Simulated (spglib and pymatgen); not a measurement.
Space group P-1 (No. 2); a = 7.4929 Å, b = 7.7050 Å, c = 7.9766 Å, α = 87.72°, β = 64.76°, γ = 61.34°

| atom | site | symmetry | x | y | z |
|---|---|---|---|---|---|
| Cs | 2i | 1 | 0.4612 | 0.2046 | 0.2361 |
| H | 2i | 1 | 0.9942 | 0.1750 | 0.1807 |
| H | 2i | 1 | 0.4243 | 0.7037 | 0.2433 |
| H | 2i | 1 | 0.1087 | 0.3023 | 0.6850 |
| P | 2i | 1 | 0.0474 | 0.9224 | 0.3606 |
| P | 2i | 1 | 0.1471 | 0.4799 | 0.8668 |
| O | 2i | 1 | 0.1530 | 0.0941 | 0.6230 |
| O | 2i | 1 | 0.1267 | 0.0396 | 0.2098 |
| O | 2i | 1 | 0.2652 | 0.7076 | 0.3130 |
| O | 2i | 1 | 0.6360 | 0.7008 | 0.1422 |
| O | 2i | 1 | 0.8499 | 0.3222 | 0.1432 |
| O | 2i | 1 | 0.0924 | 0.4421 | 0.7046 |

**Question.** Generate every atomic position in the conventional cell.

**Answer.** 24 atoms, in fractional coordinates:

```tsv
atom	x	y	z
Cs	0.4612	0.2046	0.2361
Cs	0.5388	0.7954	0.7639
H	0.0058	0.8250	0.8193
H	0.9942	0.1750	0.1807
H	0.4243	0.7037	0.2433
H	0.5757	0.2963	0.7567
H	0.1087	0.3023	0.6850
H	0.8913	0.6977	0.3150
P	0.0474	0.9224	0.3606
P	0.9526	0.0776	0.6394
P	0.1471	0.4799	0.8668
P	0.8529	0.5201	0.1332
O	0.1530	0.0941	0.6230
O	0.8470	0.9059	0.3770
O	0.1267	0.0396	0.2098
O	0.8733	0.9604	0.7902
O	0.2652	0.7076	0.3130
O	0.7348	0.2924	0.6870
O	0.3640	0.2992	0.8578
O	0.6360	0.7008	0.1422
O	0.1501	0.6778	0.8568
O	0.8499	0.3222	0.1432
O	0.0924	0.4421	0.7046
O	0.9076	0.5579	0.2954
```

Coordinates from mp-1191996 of the Materials Project (computed, not measured). (spglib and pymatgen; tolerance 0.01 Å.)
